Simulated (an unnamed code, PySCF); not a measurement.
Isomers of C4H8O: 1 is CCC(C)=O, 2 is C(=O)CCC; one conformer of each (the lowest of an xTB search), B3LYP-D3(BJ)/def2-TZVP minima.
Isomer 1 (charge 0, multiplicity 1):
```
atom    x (Å)    y (Å)    z (Å)
----  -------  -------  -------
C      1.9199  -0.1174  -0.0090
C      0.5242   0.4827  -0.0726
C     -0.5929  -0.5417   0.0132
C     -2.0026   0.0067   0.0528
O     -0.3722  -1.7298   0.0530
H      2.6781   0.6629  -0.0861
H      2.0710  -0.6538   0.9278
H      2.0734  -0.8307  -0.8182
H      0.3680   1.2162   0.7262
H      0.3782   1.0433  -1.0034
H     -2.1585   0.5477   0.9902
H     -2.1656   0.7206  -0.7576
H     -2.7211  -0.8068  -0.0162
```
Isomer 2 (charge 0, multiplicity 1):
```tsv
atom	x (Å)	y (Å)	z (Å)
C	-1.5094	0.2886	-0.1138
C	-0.4236	-0.4326	0.6806
C	0.8685	-0.6345	-0.1231
C	1.5481	0.6719	-0.4293
O	1.8713	1.0497	-1.5250
H	-2.4162	0.4091	0.4806
H	-1.7698	-0.2697	-1.0155
H	-1.1828	1.2821	-0.4284
H	-0.1961	0.1278	1.5930
H	-0.7881	-1.4090	1.0066
H	0.6813	-1.1631	-1.0593
H	1.5735	-1.2291	0.4702
H	1.7433	1.3088	0.4633
```

No zero-point or thermal terms.

Correlated levels freeze the cores.

The values were computed with the unnamed code; PySCF for the dispersion terms. Values without a source in brackets are computed.

Q: What electronic energy of isomer 2 less that of isomer 1 does PBE/def2-TZVPP give?

A: 8.3 kcal/mol
